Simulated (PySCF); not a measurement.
Gas-phase reaction: 2 HCOOH + 2 CH₃OH = 3 O₂ + 4 CH₃

Method: PySCF energies (xtb for GFN2) plus ideal-gas RRHO corrections (1 bar). Table values come from the NASA 1993 polynomials. † marks an energy on the PBE0/def2-TZVP geometry and frequencies; other levels use their own. CCSD(T) freezes the core. Open shells (unrestricted): O₂ (multiplicity 3), CH₃ (multiplicity 2); the rest are closed-shell singlets. GFN2 has no spin-polarisation term. B3LYP is the form with VWN-RPA correlation. CCSD(T) isn't extrapolated to the basis-set limit.

Levels: a) CCSD(T)/def2-SVP†; b) BLYP/def2-TZVP†; c) CCSD(T)/def2-TZVPP†; d) B3LYP/def2-TZVP†; e) GFN2-xTB.

### Question
Order the levels by the distance of their ΔH°(298 K) from the table for this reaction, closest first.

### Answer
c (-48 kJ), a (-106 kJ), d (-136 kJ), b (-174 kJ), e (+953 kJ)

The table gives 1747 kJ. The order holds for this reaction alone, and for the 1993 entries, some of which have been revised since.
